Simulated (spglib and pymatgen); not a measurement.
Ho5Zr3(Ni4As3)4 in P-62m

Space group P-62m (No. 189); a = 12.780 Å, b = 12.780 Å, c = 3.899 Å, α = 90.00°, β = 90.00°, γ = 120.00°

| atom | site | symmetry | x | y | z |
|---|---|---|---|---|---|
| Ho | 3g | m2m | 0.8191 | 0.8191 | 0.5000 |
| Ho | 2c | -6.. | 0.3333 | 0.6667 | 0.0000 |
| Zr | 3f | m2m | 0.0000 | 0.5626 | 0.0000 |
| Ni | 3g | m2m | 0.2764 | 0.2764 | 0.5000 |
| Ni | 6j | m.. | 0.1917 | 0.3737 | 0.0000 |
| Ni | 6k | m.. | 0.1209 | 0.4810 | 0.5000 |
| Ni | 1a | -62m | 0.0000 | 0.0000 | 0.0000 |
| As | 3f | m2m | 0.1774 | 0.1774 | 0.0000 |
| As | 6k | m.. | 0.3082 | 0.4810 | 0.5000 |
| As | 3f | m2m | 0.0000 | 0.3540 | 0.0000 |

### Question
What layers does a cut along (001) meet, and what is the surface unit cell?

### Answer
Surface mesh 12.780 Å × 12.780 Å, angle 120.0°, area 141.44 Å². The stacking repeats (up to a lateral shift) every 3.899 Å. Layers (atoms within 0.1 Å grouped), per mesh:

```csv
layer,height (Å),atoms,gap to next (Å)
1,0.00,As6 Ho3 Ni9,1.95
2,1.95,As6 Ho2 Ni7 Zr3,1.95
```

The structure is the DFT-relaxed one (GGA, GGA+U or r2SCAN) of Materials Project entry mp-1205128. By spglib and pymatgen, symprec 0.01 Å.
